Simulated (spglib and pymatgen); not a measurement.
Here is the system:

```
Pr2Re2Si2C
1.0
    5.61986    -2.04546     0.00000
    5.61986     2.04546     0.00000
   -4.45084     0.00000     5.70321
Pr Si Re C
2 2 2 1
Cartesian
  1.72486   0.00000   3.96567
  5.06402   0.00000   1.73754
  8.20726   0.00000   1.69123
 -1.41839   0.00000   4.01198
  4.89537   0.00000   5.20555
  1.89351   0.00000   0.49766
  0.00000   0.00000   0.00000
```

### Question
Find the space group, the conventional cell and the occupied Wyckoff positions.

### Answer
Monoclinic, point group 2/m, Pearson symbol mS14; the primitive cell holds 7 atoms. Sites, in one of the equivalent choices of origin:

Space group C2/m (No. 12); a = 11.2397 Å, b = 4.0909 Å, c = 7.2344 Å, α = 90.00°, β = 127.97°, γ = 90.00°

```tsv
atom	site	symmetry	x	y	z
Pr	4i	m	0.0712	0.5000	0.3047
Si	4i	m	0.1524	0.0000	0.7035
Re	4i	m	0.2030	0.0000	0.0873
C	2a	2/m	0.0000	0.0000	0.0000
```

Structure: Materials Project mp-1025384, relaxed with DFT. Worked out with spglib and pymatgen to 0.01 Å.
